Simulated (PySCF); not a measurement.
Gas-phase reaction: GeI4 + 2 F2 = GeF4 + 2 I2

Computed with PySCF and rigid-rotor harmonic-oscillator thermochemistry at 1 bar. † marks an energy on the PBE0/def2-TZVP geometry and frequencies. MP2 freezes the core. All species are closed-shell singlets. I: scalar-relativistic def2 core potential, no spin-orbit coupling. Ge: all electrons, no relativistic terms. MP2 isn't extrapolated to the basis-set limit.

r2SCAN/def2-TZVP† gives ΔH°(298 K) = -975 kJ.

Problem. What do PBE/def2-TZVP†, LDA/def2-TZVP†, MP2/def2-SVP† give?

Solution. PBE/def2-TZVP†: -924 kJ; LDA/def2-TZVP†: -948 kJ; MP2/def2-SVP†: -994 kJ. For scale, ΔH°(298 K) is -975 kJ at this level, -984 kJ at ωB97M-V/def2-TZVP†, and runs from -1126 to -723 kJ over the 17 levels computed.
